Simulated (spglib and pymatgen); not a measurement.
Space group I4/mcm (No. 140); a = 8.2021 Å, b = 8.2021 Å, c = 13.1893 Å, α = 90.00°, β = 90.00°, γ = 90.00°

```csv
atom,site,symmetry,x,y,z
Tb,4c,4/m..,0.0000,0.0000,0.0000
Tb,16l,..m,0.3443,0.1557,0.1403
Bi,4a,422,0.0000,0.0000,0.2500
Au,8h,m.2m,0.1372,0.3628,0.0000
```

In the conventional cell, repeated periodically, the Tb atom at (0.0000, 0.0000, 0.0000) of the first cell is removed; no atom relaxes.

Problem. Which space group has the crystal after this change?

Solution. Tetragonal, point group 4/m (order 8, from 16), Pearson symbol tP31. (No energy is implied.) Sites in one of the equivalent settings:

Space group P4/m (No. 83); a = b = 8.2021 Å, c = 13.1893 Å, α = β = γ = 90.00°

| atom | site | symmetry | x | y | z |
|---|---|---|---|---|---|
| Tb | 1c | 4/m.. | 0.5000 | 0.5000 | 0.0000 |
| Tb | 8l | 1 | 0.1557 | 0.3443 | 0.3597 |
| Tb | 8l | 1 | 0.3443 | 0.1557 | 0.1403 |
| Bi | 2g | 4.. | 0.0000 | 0.0000 | 0.2500 |
| Bi | 2h | 4.. | 0.5000 | 0.5000 | 0.2500 |
| Au | 4j | m.. | 0.1372 | 0.3628 | 0.0000 |
| Tb | 1b | 4/m.. | 0.0000 | 0.0000 | 0.5000 |
| Tb | 1d | 4/m.. | 0.5000 | 0.5000 | 0.5000 |
| Au | 4k | m.. | 0.3628 | 0.1372 | 0.5000 |

The structure is the DFT-relaxed one (GGA, GGA+U or r2SCAN) of Materials Project entry mp-1179009. (spglib and pymatgen; tolerance 0.01 Å.)
